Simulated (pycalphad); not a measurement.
# Effect of Al content in Zr-Al

CALPHAD calculation (pycalphad, COST 507 light-alloy database (1999)), 1 atm. The database dates from 1999; later assessments differ in places, in temperatures and in the compounds included. Amounts are mole fractions of atoms. Diffusion is slow at the low end, where real alloys seldom reach equilibrium.

Question: One of these alloys has its liquidus at 2071 K, its solidus at 1959 K, and holds hcp 0.87, ALZR3 0.13 at 575 K. Which?
(A) Zr-0.1693Al (wt.%)
(B) Zr-0.08595Al (wt.%)
(C) Zr-0.6854Al (wt.%)
(D) Zr-1.393Al (wt.%)
(E) Zr-0.3399Al (wt.%)

Answer: D, Zr-1.393Al (wt.%). The others: Zr-0.08595Al (wt.%), liquidus 2124, solidus 2115; Zr-0.1693Al (wt.%), liquidus 2121, solidus 2103; Zr-0.3399Al (wt.%), liquidus 2114, solidus 2079; Zr-0.6854Al (wt.%), liquidus 2099, solidus 2034

Database names, with the compositions (at.%) that they take in these runs: ALZR3: Zr 75 Al 25.
